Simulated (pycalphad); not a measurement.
An equivalent pycalphad script:

```python
from pycalphad import Database, equilibrium, calculate, variables as v
import numpy as np
db = Database('COST507.tdb')
comps = ['AL', 'W', 'VA']
phases = ['AL12W', 'AL2W', 'AL4W', 'AL5W', 'AL77W23', 'AL7W3', 'BCC_A2', 'FCC_A1', 'LIQUID']
eq = equilibrium(db, comps, phases, {v.X('W'): 0.166, v.T: np.arange(1850, 499, -40), v.P: 101325, v.N: 1}, output=['HM', 'SM'])
```

Source of the numbers: pycalphad with the COST 507 light-alloy database (1999); pressure 1 atm. These are 1990s assessments: newer ones move some temperatures and phases. Phase fractions are per mole of atoms. Diffusion is slow at the low end, where real alloys seldom reach equilibrium.

Results at three of the temperatures:

```
T = 1730.00 K, P = 101325 Pa, N = 1 mol of atoms
G = -104718 J/mol, H = 51541 J/mol, S = 90.32 J/(mol K)  (SER reference)
chemical potentials (J/mol): Al -105117, W -102712
phase             fraction      x(Al)       x(W)
LIQUID              1.0000     0.8340     0.1660
```

```
T = 1690.00 K, P = 101325 Pa, N = 1 mol of atoms
G = -101119 J/mol, H = 50281 J/mol, S = 89.59 J/(mol K)  (SER reference)
chemical potentials (J/mol): Al -101469, W -99364
phase             fraction      x(Al)       x(W)
LIQUID              1.0000     0.8340     0.1660
```

```
T = 850.00 K, P = 101325 Pa, N = 1 mol of atoms
G = -42030 J/mol, H = 5480 J/mol, S = 55.89 J/(mol K)  (SER reference)
chemical potentials (J/mol): Al -33403, W -85373
phase             fraction      x(Al)       x(W)
AL5W                0.9926     0.8333     0.1667
AL12W               0.0074     0.9231     0.0769
```

Changes of the phase set, refined by bisection:

| T (K) | phases above | phases below |
|---|---|---|
| 1643.9 | liquid | AL77W23 + liquid |
| 1604.1 | AL77W23 + liquid | AL4W + liquid |
| 1150 ± 1 | AL4W + liquid | AL5W + liquid |
| 969.5 | AL5W + liquid | AL12W + AL5W |

Database names, with the compositions (at.%) that they take in these runs: AL77W23: Al 77 W 23; AL4W: Al 80 W 20; AL5W: Al 83 W 17; AL12W: Al 92 W 8.
